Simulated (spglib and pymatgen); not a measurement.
## Re3Pd in P6₃/mmc

Space group P6₃/mmc (No. 194); a = 5.5403 Å, b = 5.5403 Å, c = 4.4160 Å, α = 90.00°, β = 90.00°, γ = 120.00°

```csv
atom,site,symmetry,x,y,z
Re,6h,mm2,0.1596,0.3193,0.2500
Pd,2d,-6m2,0.6667,0.3333,0.2500
```

The cell is strained by +2 % along [010]; perpendicular directions and fractional coordinates are kept.

Task: Give the symmetry of the changed crystal and its independent sites.

Result: Orthorhombic, point group mmm (order 8, from 24), Pearson symbol oS16. (No energy is implied.) Sites in one of the equivalent settings:

Space group Cmcm (No. 63); a = 5.6511 Å, b = 9.5962 Å, c = 4.4160 Å, α = β = γ = 90.00°

| atom | site | symmetry | x | y | z |
|---|---|---|---|---|---|
| Re | 8g | ..m | 0.2395 | 0.0798 | 0.2500 |
| Re | 4c | m2m | 0.0000 | 0.1596 | 0.7500 |
| Pd | 4c | m2m | 0.0000 | 0.3333 | 0.2500 |

The structure is the DFT-relaxed one (GGA, GGA+U or r2SCAN) of Materials Project entry mp-862586. Analysis: spglib and pymatgen, 0.01 Å.
